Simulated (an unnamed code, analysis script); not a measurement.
# MnAs: spin spirals and exchange

Aim: the energy of MnAs as its moments wind into spirals of wavevector q.

Method: PBEsol, PAW set soft_1 (files made for PBE), in the unnamed code.

**Measured values to reproduce.**

“Tunable Second-Order Structural Transition in As-Deficient MnAs” (2024, arxiv:2408.07781) quotes from earlier work for MnAs, hexagonal NiAs-type (stoichiometric single crystal from earlier work, 0 K): moment (saturation moment per Mn at 0 K, earlier single crystal) 3.4 ± 0.03 μB [literature value quoted from ref. [15]; 0 K value is necessarily extrapolated].

The database entry behind the starting cell differs from later determinations by our own check (0.1 to 0.3 % short, probably kX units), so it need not match the best structure at ambient conditions.

## 1. The starting structure

It takes space group P6_3/mmc (No. 194, hexagonal). The conventional cell has a = 3.710 Å, b = 3.710 Å, c = 5.691 Å, α = 90.00°, β = 90.00°, γ = 120.00°. Nearest to Mn lie 6 As at 2.57 Å and 2 Mn at 2.85 Å. Nearest to As lie 6 Mn at 2.57 Å. Farther neighbours are not listed.

The cell of this run holds 4 atoms, 2 of them with a starting moment; values «a cell» refer to the cell of the run in question.

## 2. Collinear start 1: ferro ++

The order that a run ends on hangs on its start, so several orders are typed and the lowest is carried on.

Input file input.yaml:

```yaml
crystal:
  lattice:
    - [3.71, 0.0, 0.0]
    - [-1.855, 3.212954248, 0.0]
    - [0.0, 0.0, 5.691]
  atoms:
    - { symbol: Mn, position: [0.0, 0.0, 0.0], spin: 3.5 }
    - { symbol: Mn, position: [0.0, 0.0, 0.5], spin: 3.5 }
    - { symbol: As, position: [0.3333333333, 0.6666666667, 0.25] }
    - { symbol: As, position: [0.6666666667, 0.3333333333, 0.75] }
magnetization:
  spin_polarized: true
kpoints:
  mp_grid: { grid: [8, 8, 6] }
hamiltonian:
  xc: pbesol
  pseudopotentials: { kind: paw, paw: { folder: soft_1 }, xc_functional: pbe }
scf:
  occupations: { method: fermi_dirac, width: 0.05 }
  max_iter: 120
  convergence: { dr2_threshold: 1.0e-08 }
  lower_state_search: "off"
output:
  write_density: true
  write_potential: true
  elf: true
  volumetric_format: npy
```

On the command line:

```console
$ dft run input.yaml --threads 1 --pin off --max-ram 2048MiB --backend cpu --events-out ev --progress --plain --runs-dir out
```

Numbers of over 12 decimals in the logs are rounded to 6 here.

Output:

```text
Engine: dft, aarch64-unknown-linux-gnu
Pseudopotentials: kind: paw
Pseudopotential: Mn, paw, valence charge 15, recommended cutoff 420 eV (normal), soft_1/Mn.paw
Pseudopotential: As, paw, valence charge 15, recommended cutoff 420 eV (normal), soft_1/As.paw
Functional definition: PBEsol
  exchange = pbesol_x
  correlation = pbesol_c
Crystal: 4 atoms, lattice volume = 67.837 Å³
Basis set: ecut = 420 eV, 1339 PW (Γ)
Bands: 41, of which v1, the nominal top of the filled ones, is band 30 counted from 1 (29 counted from 0)
Symmetry: 24 space group operations
Space group: P63/mmc (ITA 194), of the structure as read, at distance tolerance 4.1e-5 Å
Magnetic group: BNS 194.263 (UNI 1493), of the structure as read, at distance tolerance 4.1e-5 Å
k-points: 40 of 384
Non-local potential: Mn, projectors of the file, l = 0: 3, l = 1: 2, l = 2: 3, l = 3: 1
Non-local potential: As, projectors of the file, l = 0: 2, l = 1: 2, l = 2: 3, l = 3: 1
PAW form: soft (Blöchl's): semilocal exchange-correlation on the pseudo side does not see the compensation charge
PAW frozen core: Mn, regenerated for the run's functional, and the local potential with it (the file was generated under x = pbe(κ = 0.804, μ = 0.219515), c = pbe(β = 0.066725))
PAW frozen core: As, regenerated for the run's functional, and the local potential with it (the file was generated under x = pbe(κ = 0.804, μ = 0.219515), c = pbe(β = 0.066725))
PAW one-centre angular grid: Mn, 590 points (default); XC on 64 Gauss nodes
PAW one-centre angular grid: As, 590 points (default); XC on 64 Gauss nodes
Initial density: superposition of atomic densities (chi_scale 0.1, normalization cell)
Starting moments: Σ|m| = 7 μB on 2 of 4 sites
Initial wavefunctions: pseudopotential atomic-orbital guess
Functional: x = pbesol(κ = 0.804, μ = 0.123457), c = pbesol(β = 0.046)
iter 1 solved again at ethr=2.86e-3 eV; its pass at ethr=3.10e-3 eV (dr2=1.71e0 eV) is discarded
SCF iter   1: F=—  HF=-17364.289895 eV  |F-HF|=—  |Δ(HF+E_count)|=         —  Δρ=2.97e-2 (↑2.19e-2 ↓2.97e-2)  dr2=1.71e0  dr2_m=8.66e-2  M=6.090 μB ∫|m|=6.719 μB  β_m=0.30  ethr=2.86e-3  ⟨swp⟩=1.0  Hψ=15276  notcnv=0
Mixer restart at iter 1: flushing history
preconditioner: auto → Kerker (q_TF=auto, 2.673 Å⁻¹)  [metal: Δε(μ)=0.020 eV  Ē_g=8.318 eV  σ=0.050 eV  W_gap=0.10  n_scr=22 (ndim 8)  ℏωp=22.1 eV  f_vac=0.000  D(μ)=2.84/eV (n_scr^D=22)]
spin=Collinear: Kerker preconditioning applied to the charge; magnetization (m = ρ↑ − ρ↓) channel mixes plain (no charge-response kernel on spin).
spin-set hold released at iteration 1 (the charge has settled, or the pull on large starting moments outlasts its swing): the magnetisation degrees of freedom join the quasi-Newton model from the next iteration; the mixer history was flushed
SCF iter   2: F=—  HF=-17364.216387 eV  |F-HF|=—  |Δ(HF+E_count)|=   7.35e-2  Δρ=1.46e-2 (↑1.16e-2 ↓1.46e-2)  dr2=3.63e-1  dr2_m=4.26e-2  M=6.182 μB ∫|m|=6.802 μB  β_m=0.39  ethr=2.86e-3  ⟨swp⟩=2.0  Hψ=4122  notcnv=0
SCF iter   3: F=—  HF=-17364.211848 eV  |F-HF|=—  |Δ(HF+E_count)|=   4.54e-3  Δρ=9.68e-3 (↑7.95e-3 ↓9.68e-3)  dr2=2.33e-1  dr2_m=1.14e-2  M=6.169 μB ∫|m|=6.828 μB  β_m=0.49  ethr=6.04e-4  ⟨swp⟩=2.0  Hψ=4493  notcnv=0  defer=180
SCF iter   4: F=—  HF=-17364.180152 eV  |F-HF|=—  |Δ(HF+E_count)|=   3.17e-2  Δρ=3.17e-3 (↑2.19e-3 ↓3.17e-3)  dr2=1.91e-2  dr2_m=7.90e-4  M=6.193 μB ∫|m|=6.894 μB  β_m=0.74  ethr=3.88e-4  ⟨swp⟩=2.1  Hψ=4508  notcnv=0  defer=184
SCF iter   5: F=—  HF=-17364.180097 eV  |F-HF|=—  |Δ(HF+E_count)|=   5.54e-5  Δρ=1.40e-3 (↑7.31e-4 ↓1.40e-3)  dr2=2.99e-3  dr2_m=1.62e-4  M=6.206 μB ∫|m|=6.912 μB  β_m=0.73  ethr=3.18e-5  ⟨swp⟩=2.0  Hψ=4660  notcnv=0  defer=184
SCF iter   6: F=—  HF=-17364.179660 eV  |F-HF|=—  |Δ(HF+E_count)|=   4.37e-4  Δρ=5.93e-4 (↑5.93e-4 ↓2.37e-4)  dr2=4.17e-4  dr2_m=3.26e-5  M=6.206 μB ∫|m|=6.914 μB  β_m=0.87  ethr=4.98e-6  ⟨swp⟩=2.8  Hψ=4898  notcnv=0  defer=184
SCF iter   7: F=—  HF=-17364.179809 eV  |F-HF|=—  |Δ(HF+E_count)|=   1.49e-4  Δρ=4.46e-4 (↑4.46e-4 ↓2.67e-4)  dr2=3.18e-4  dr2_m=5.95e-6  M=6.208 μB ∫|m|=6.916 μB  β_m=0.86  ethr=6.96e-7  ⟨swp⟩=2.0  Hψ=4008  notcnv=0  defer=184
SCF iter   8: F=—  HF=-17364.179754 eV  |F-HF|=—  |Δ(HF+E_count)|=   5.54e-5  Δρ=3.95e-5 (↑3.95e-5 ↓3.82e-5)  dr2=3.50e-6  dr2_m=5.45e-8  M=6.209 μB ∫|m|=6.918 μB  β_m=0.89  ethr=5.31e-7  ⟨swp⟩=2.0  Hψ=4810  notcnv=0  defer=184
SCF iter   9: F=—  HF=-17364.179756 eV  |F-HF|=—  |Δ(HF+E_count)|=   2.21e-6  Δρ=1.85e-5 (↑1.85e-5 ↓1.38e-5)  dr2=5.13e-7  dr2_m=4.61e-8  M=6.209 μB ∫|m|=6.918 μB  β_m=0.94  ethr=5.83e-9  ⟨swp⟩=2.0  Hψ=4858  notcnv=0  defer=184
SCF iter  10: F=—  HF=-17364.179756 eV  |F-HF|=—  |Δ(HF+E_count)|=   1.87e-7  Δρ=7.74e-6 (↑3.70e-6 ↓7.74e-6)  dr2=8.74e-8  dr2_m=3.84e-9  M=6.209 μB ∫|m|=6.917 μB  β_m=0.97  ethr=8.55e-10  ⟨swp⟩=2.0  Hψ=4109  notcnv=0  defer=184
SCF iter  11: F=-17364.179756 eV  HF=-17364.179756 eV  |F-HF|=1.31e-9  |Δ(HF+E_count)|=   4.25e-9  Δρ=1.24e-6 (↑7.56e-7 ↓1.24e-6)  dr2=1.88e-9  dr2_m=2.32e-10  M=6.209 μB ∫|m|=6.917 μB  ethr=1.67e-11  ⟨swp⟩=6.4  Hψ=10579  notcnv=0
SCF 1 converged in 11 iterations: F = -17364.179756 eV  dr2 = 1.88e-9
  greatest PAW one-centre occupation: 1.000 electrons in one spin orbital (limit 2), on the Mn atom at site 1 (counted from 0), in its partial waves of l = 1
SCF converged after 11 iterations
Magnetization: 6.2085 μB (33.1043 up, 26.8957 down)
Absolute magnetization: 6.9154 μB (∫|ρ↑−ρ↓|, with the PAW one-centre terms)
Spin contamination: 0.2390 ħ² per cell (⟨S²⟩ above its minimum at these occupations)
Per-site moments (μB) at R_I (Å): [(3.108236, 1.060715), (3.108236, 1.060715), (-0.117646, 1.060715), (-0.117646, 1.060715)]
Free energy (F): -17364.179756 eV
Harris-Foulkes:  -17364.179756 eV  (|F-HF|=1.31e-9)
Internal energy: -17364.159653 eV  (E = F + TS)
E sigma→0 (E₀):  -17364.169704 eV
Entropy (-TS):   -0.020103 eV (-5.026 meV/atom)
Fermi energy:    12.729725 eV
--- Per-component energies (eV) ---
  E_band       = -944.786146
  E_kinetic    = 827.437780
  E_local      = -8110.229783  (includes V_loc(G=0)·N_el)
  E_nonlocal   = 143.800904
  E_hartree    = 3775.124500
  E_xc         = -354.676084
  E_vxc        = -423.105970  (∫ρ·V_xc dr)
  E_paw        = -6543.132446  (= ΣΔE_a)
  E_vpaw       = -932.937700  (= ΣTr[D̂ρ^β])
  E_aug_tail   = 0.000178  (compensation charges beyond the density's cutoff)
  E_ewald      = -7104.756863
  E_core_change = 2.272162  (= ΣΔE_core)
  E_smearing   = -0.020103  (= −TS)
  E_closure    = 0.000000  (closes the sum)
  Σ components = -17364.179756   (vs F -17364.179756, Δ=0.00e0)
--- Band table (eV; the first three rows and the last of 80) ---
  k-point 0 ↑: bands = [... 26 lower, 10.0701, 10.0701, 10.9446, 10.9446, 12.3150, 13.2881, 13.2881, 14.2165, ... 7 higher]
  k-point 1 ↑: bands = [... 26 lower, 9.9496, 9.9496, 10.7892, 10.7892, 12.1553, 13.5230, 13.5620, 13.5620, ... 7 higher]
  k-point 2 ↑: bands = [... 26 lower, 10.0412, 10.0412, 10.5070, 10.5070, 11.8267, 12.3464, 14.1578, 14.1578, ... 7 higher]
  k-point 39 ↓: bands = [... 26 lower, 13.0456, 13.0456, 13.4281, 13.4281, 13.8226, 13.8226, 14.2808, 14.2808, ... 7 higher]
```

Wall time 16 s (1 thread of Arm Neoverse V1, shared host); peak memory 0.41 GiB.

In the SCF lines HF is the Harris–Foulkes energy and dr2 the Hartree energy of the density residual, in eV; the loop may stop once dr2 is under the threshold and the program's other checks hold. Hψ counts applications of the Hamiltonian.

It ends ferromagnetic on the main sites, with smaller opposed moments on others, with 3.11 μB on the largest site.

## 3. Collinear start 2: antiferro +-

A self-consistent run from these starting moments shows which magnetic state they lead to.

input.yaml, the sections that differ from step 2:

```yaml
crystal:
  lattice:
    - [3.71, 0.0, 0.0]
    - [-1.855, 3.212954248, 0.0]
    - [0.0, 0.0, 5.691]
  atoms:
    - { symbol: Mn, position: [0.0, 0.0, 0.0], spin: 3.5 }
    - { symbol: Mn, position: [0.0, 0.0, 0.5], spin: -3.5 }
    - { symbol: As, position: [0.3333333333, 0.6666666667, 0.25] }
    - { symbol: As, position: [0.6666666667, 0.3333333333, 0.75] }
# magnetization, kpoints, hamiltonian, scf: as in step 2
# output: removed
```

Output:

```text
[...]
Crystal: 4 atoms, lattice volume = 67.837 Å³
Basis set: ecut = 420 eV, 1339 PW (Γ)
Bands: 41, of which v1, the nominal top of the filled ones, is band 30 counted from 1 (29 counted from 0)
Symmetry: 12 space group operations
[...]
k-points: 50 of 384
[...]
Starting moments: Σ|m| = 7 μB on 2 of 4 sites
[...]
Absolute magnetization: 6.4605 μB (∫|ρ↑−ρ↓|, with the PAW one-centre terms)
[...]
Per-site moments (μB) at R_I (Å): [(2.953232, 1.060715), (-2.953232, 1.060715), (2.5191026967235405e-8, 1.060715), (2.5191026997728882e-8, 1.060715)]
Free energy (F): -17364.039041 eV
[...]
Internal energy: -17364.005643 eV  (E = F + TS)
E sigma→0 (E₀):  -17364.022342 eV
Entropy (-TS):   -0.033399 eV (-8.350 meV/atom)
Fermi energy:    12.568878 eV
[...]
[key lines of the parts left out:]
SCF converged after 13 iterations
Magnetization: -0.0000 μB (30.0000 up, 30.0000 down)
```

It took 20 s on 1 thread; peak memory 0.46 GiB.

It ends antiferromagnetic, with 2.95 μB on the largest site.

## 4. Which start is lowest

| typed order | atoms | final state | energy (meV/atom) | largest moment (μB) |
| --- | --- | --- | --- | --- |
| ferro ++ | 4 | ferromagnetic, small opposed moments | 0.00 | 3.11 |
| antiferro +- | 4 | antiferromagnetic | 35.18 | 2.95 |

The session goes on from the lowest state with moments found, typed ferro ++.

Spin moment in the atom's sphere by atom:

```csv
atom,spin moment in the atom's sphere (μB)
Mn1,3.11
Mn2,3.11
As3,-0.12
As4,-0.12
```

Tables count atoms from 1; parts of the log count from 0.

## 5. Mesh refined

Levels at the Fermi energy are partly filled, so moments and energy differences can hang on the k-mesh, and the state is solved again on a denser one.

input.yaml, the sections that differ from step 3:

```yaml
crystal:
  lattice:
    - [3.71, 0.0, 0.0]
    - [-1.855, 3.212954248, 0.0]
    - [0.0, 0.0, 5.691]
  atoms:
    - { symbol: Mn, position: [0.0, 0.0, 0.0], spin: 3.11 }
    - { symbol: Mn, position: [0.0, 0.0, 0.5], spin: 3.11 }
    - { symbol: As, position: [0.3333333333, 0.6666666667, 0.25] }
    - { symbol: As, position: [0.6666666667, 0.3333333333, 0.75] }
kpoints:
  mp_grid: { grid: [12, 12, 7] }
basis:
  ecutwfc: 420.0
checkpoint:
  read: start
  write: ck
  compress: false
  write_wavefunctions: false
  write_every: 100000
# magnetization, hamiltonian, scf: as in step 3
```

On the command line:

```console
$ dft run input.yaml --threads 4 --pin off --max-ram 8192MiB --backend cpu --events-out ev --progress --plain --runs-dir out
```

Output:

```text
[...]
Absolute magnetization: 6.9253 μB (∫|ρ↑−ρ↓|, with the PAW one-centre terms)
[...]
Per-site moments (μB) at R_I (Å): [(3.110010, 1.060715), (3.110010, 1.060715), (-0.120755, 1.060715), (-0.120755, 1.060715)]
Free energy (F): -17364.178421 eV
[...]
Internal energy: -17364.156569 eV  (E = F + TS)
E sigma→0 (E₀):  -17364.167495 eV
Entropy (-TS):   -0.021851 eV (-5.463 meV/atom)
Fermi energy:    12.744224 eV
[...]
[key lines of the parts left out:]
SCF converged after 7 iterations
Magnetization: 6.2015 μB (33.1007 up, 26.8993 down)
```

The job ended after 4.9 s (4 threads; peak memory 0.54 GiB).

Spin moment in the atom's sphere by atom:

| atom | spin moment in the atom's sphere (μB) |
| --- | --- |
| Mn1 | 3.11 |
| Mn2 | 3.11 |
| As3 | -0.12 |
| As4 | -0.12 |

The run ends ferromagnetic on the main sites, with smaller opposed moments on others, with a net moment of 6.20 μB a cell.

Each spiral starts from these moments, tilted 90° from the rotation axis z (a flat spiral), with their directions locked in the turning frame; energies are taken at the locked directions, corrected for the field of the lock. Spin–orbit coupling is switched off, so the energy does not depend on how the axis lies in the crystal. The folder named start holds the saved collinear state, from which each run begins.

The runs on spinors take the mesh 12×12×8.

## 6. q = (0, 0, 0)

The reference is the same input at q = 0, so that basis and exchange-correlation form match those at other q. Every q is chosen so that q/2 is a mesh vector: every spiral then samples the k-points of q = 0, and much mesh noise cancels.

input.yaml, the sections that differ from step 5:

```yaml
crystal:
  lattice:
    - [3.71, 0.0, 0.0]
    - [-1.855, 3.212954248, 0.0]
    - [0.0, 0.0, 5.691]
  atoms:
    - { symbol: Mn, position: [0.0, 0.0, 0.0], spin: 3.11, spin_axis: [1.0, 0.0, 0.0] }
    - { symbol: Mn, position: [0.0, 0.0, 0.5], spin: 3.11, spin_axis: [1.0, 0.0, 0.0] }
    - { symbol: As, position: [0.3333333333, 0.6666666667, 0.25] }
    - { symbol: As, position: [0.6666666667, 0.3333333333, 0.75] }
kpoints:
  mp_grid: { grid: [12, 12, 8] }
magnetization:
  noncollinear: true
  spin_spiral: { q: [0.0, 0.0, 0.0] }
  spin_locking: { lock_directions: true }
checkpoint:
  read: start
# hamiltonian, scf, basis: as in step 5
```

On the command line:

```console
$ dft run input.yaml --threads 2 --pin off --max-ram 4096MiB --backend cpu --events-out ev --progress --plain --runs-dir out
```

Output:

```text
Warning: magnetization.spin_spiral: disabling space-group detection — beside a Hubbard shell, its report or a lock it is not worked out which of the operations that keep the spiral keep those too, and one that does not would average them into another order's, and files of the run's orbitals state none, so no spatial operation reduces the k-mesh or symmetrises the density; of a planar spiral with no Hubbard correction or report and no files of its own orbitals, on a mesh that holds points beside their negatives, k and −k, whose spinors are each other's conjugates with the components exchanged, are solved as one point, and the moment along z is held at nought; [rest of the remark cut]
Warning: checkpoint.read: spin treatment differs: saved collinear, current noncollinear; the saved charge density seeds this run and the saved magnetisation is carried along the axis that this deck's starting moments share; the saved density holds an absolute magnetisation of 6.9e0 μB; saved orbitals and DFT+U occupations are not carried; the saved PAW projector densities are carried along that axis
Warning: checkpoint.read: magnetization.spin_spiral differs: saved none, current q = [0, 0, 0]; the saved state is no spin spiral's: the SCF starts from none of its orbitals and from its density, each atom's moment turned about z as a whole to its place on this deck's spiral. A spiral's own state at q: [0, 0, 0] serves better
[...]
Crystal: 4 atoms, lattice volume = 67.837 Å³
Basis set: ecut = 420 eV, 1339 PW (Γ)
Bands: 72, of which v1, the nominal top of the filled ones, is band 60 counted from 1 (59 counted from 0)
Symmetry: 1 space group operations
k-points: 580 of 1152
Spin spiral: q = (0, 0, 0) of the reciprocal vectors; moments are told in the frame that turns with it, a site's in that at the site
[...]
SCF iter   1: F=-17364.176538 eV  HF=-17364.176537 eV  |F-HF|=9.35e-7  |Δ(HF+E_count)|=         —  Δρ=2.27e-4  dr2=4.33e-6  dr2_m=8.03e-6  ethr=8.11e-8  |M|=6.20e0 ∫|m|=6.92e0 μB  |m|>n=0.0e0 m-floor=0.0e0 τ_xc=4.7e-9 mc-row=0.0e0  β_m=0.30  ⟨swp⟩=3.6  Hψ=252541  notcnv=0
[...]
spin=Noncollinear: Kerker preconditioning applied to the charge; magnetization (m_x, m_y, m_z) channels mix plain (no charge-response kernel on spin).
SCF iter   2: F=-17364.176540 eV  HF=-17364.176539 eV  |F-HF|=9.93e-7  |Δ(HF+E_count)|=   1.36e-6  Δρ=1.82e-4  dr2=2.17e-6  dr2_m=5.15e-6  ethr=7.22e-9  |M|=6.19e0 ∫|m|=6.92e0 μB  |m|>n=0.0e0 m-floor=0.0e0 τ_xc=5.3e-10 mc-row=0.0e0  β_m=0.65  ⟨swp⟩=1.3  Hψ=42128  notcnv=0
[...]
SCF iter   8: F=-17364.176541 eV  HF=-17364.176541 eV  |F-HF|=3.63e-9  |Δ(HF+E_count)|=  9.02e-10  Δρ=2.22e-6  dr2=4.10e-9  dr2_m=3.62e-11  ethr=1.32e-11  |M|=6.19e0 ∫|m|=6.92e0 μB  |m|>n=0.0e0 m-floor=0.0e0 τ_xc=3.8e-10 mc-row=0.0e0  ⟨swp⟩=1.0  Hψ=85905  notcnv=0
SCF 1 converged in 8 iterations: F = -17364.176541 eV  dr2 = 4.10e-9
[...]
SCF converged after 8 iterations
Stability not checked: this state was not tested for a lower state beside it, because a magnetisation constraint still acts at the end of the SCF (magnetization_constraint; see scf.lower_state_search)
Magnetization: |M| = 6.1928 μB,  M = (+6.1928, +0.0000, +0.0000) μB
Absolute magnetization: 6.9210 μB (∫|m|, with the PAW one-centre terms)
  site 0: m = (+3.1075, +0.0000, +0.0000) μB, |m| = 3.1075 μB  (R = 1.06 Å)
  site 1: m = (+3.1075, +0.0000, +0.0000) μB, |m| = 3.1075 μB  (R = 1.06 Å)
  site 2: m = (-0.1217, -0.0000, +0.0000) μB, |m| = 0.1217 μB  (R = 1.06 Å)
  site 3: m = (-0.1217, -0.0000, +0.0000) μB, |m| = 0.1217 μB  (R = 1.06 Å)
--- Magnetisation constraints (ε_frz = 1.0e-4 eV) ---
  site  kind           target                            achieved (μB)             |Δ|max (μB)  g (eV/μB)                  λ_eff  esc  ok   flags
  0     per_site_axis  ê (+1.000, +0.000, +0.000) ≥0.00  (+3.107, +0.000, +0.000)  1.83e-8      (+0.0e0, +3.7e-8, +0.0e0)  1.000  0    yes
  1     per_site_axis  ê (+1.000, +0.000, +0.000) ≥0.00  (+3.107, +0.000, +0.000)  1.49e-8      (+0.0e0, +3.0e-8, +0.0e0)  1.000  0    yes
Free energy (F): -17364.176541 eV
[...]
Internal energy: -17364.153856 eV  (E = F + TS)
E sigma→0 (E₀):  -17364.165198 eV
Entropy (-TS):   -0.022685 eV (-5.671 meV/atom)
Fermi energy:    12.736029 eV
[...]
```

The job ended after 9.1 min (2 threads; peak memory 3.6 GiB).

The largest moment is 3.11 μB, against 3.11 μB in the collinear run.

## 7. q = (0, 0, 0.5)

Only q changes. The cell stays that of the crystal, since the generalised Bloch theorem carries the rotation from cell to cell.

input.yaml: that of step 6 with these lines changed.

```diff
@@ -24,3 +24,3 @@
   noncollinear: true
-  spin_spiral: { q: [0.0, 0.0, 0.0] }
+  spin_spiral: { q: [0.0, 0.0, 0.5] }
   spin_locking: { lock_directions: true }
```

Output:

```text
[...]
Crystal: 4 atoms, lattice volume = 67.837 Å³
Basis set: ecut = 420 eV, 1339 PW (Γ)
Bands: 72, of which v1, the nominal top of the filled ones, is band 60 counted from 1 (59 counted from 0)
Symmetry: 1 space group operations
k-points: 580 of 1152
[...]
SCF iter  10: F=-17364.100756 eV  HF=-17364.100756 eV  |F-HF|=8.05e-9  |Δ(HF+E_count)|=   1.17e-8  Δρ=3.38e-6  dr2=8.84e-9  dr2_m=2.54e-10  ethr=1.67e-11  |M|=5.86e0 ∫|m|=6.62e0 μB  |m|>n=0.0e0 m-floor=0.0e0 τ_xc=2.8e-2 mc-row=0.0e0  ⟨swp⟩=2.9  Hψ=146745  notcnv=0
SCF 1 converged in 10 iterations: F = -17364.100756 eV  dr2 = 8.84e-9
[...]
SCF converged after 10 iterations
[...]
Magnetization: |M| = 5.8589 μB,  M = (+5.8589, +0.0000, +0.0000) μB
Absolute magnetization: 6.6224 μB (∫|m|, with the PAW one-centre terms)
  site 0: m = (+2.9723, +0.0000, +0.0000) μB, |m| = 2.9723 μB  (R = 1.06 Å)
  site 1: m = (+2.9723, -0.0000, +0.0000) μB, |m| = 2.9723 μB  (R = 1.06 Å)
  site 2: m = (-0.0788, +0.0000, +0.0000) μB, |m| = 0.0788 μB  (R = 1.06 Å)
  site 3: m = (-0.0788, -0.0000, +0.0000) μB, |m| = 0.0788 μB  (R = 1.06 Å)
--- Magnetisation constraints (ε_frz = 1.0e-4 eV) ---
[...]
0     per_site_axis  ê (+1.000, +0.000, +0.000) ≥0.00  (+2.972, +0.000, +0.000)  4.07e-6      (+0.0e0, +8.1e-6, +0.0e0)  1.000  0    yes
  1     per_site_axis  ê (+1.000, +0.000, +0.000) ≥0.00  (+2.972, -0.000, +0.000)  2.63e-6      (+0.0e0, -5.3e-6, +0.0e0)  1.000  0    yes
Free energy (F): -17364.100756 eV
[...]
Internal energy: -17364.075676 eV  (E = F + TS)
E sigma→0 (E₀):  -17364.088216 eV
Entropy (-TS):   -0.025080 eV (-6.270 meV/atom)
Fermi energy:    12.690206 eV
[...]
```

Run time: 11 min. Hardware: 2 threads; peak memory 3.6 GiB; 22 min of CPU time.

The energy of the cell lies 75.8 meV above that at q = 0, and the largest moment is 2.97 μB against 3.11 μB.

(Part 1 of 2 ends here.)

[Logs and program files are shortened in this print: banners, set-up blocks, solver, clock and traceback lines can be left out without a mark of their own.]

[Logs are printed without paths, hosts, clocks, repeated set-up lines and the standing remarks that a program may print on its own settings, such as how far it seeks lower states.]

[Hosts, paths, dates, database ids (printed as entryN), source tags and the programs' standing remarks are cut or masked in the printed files.]
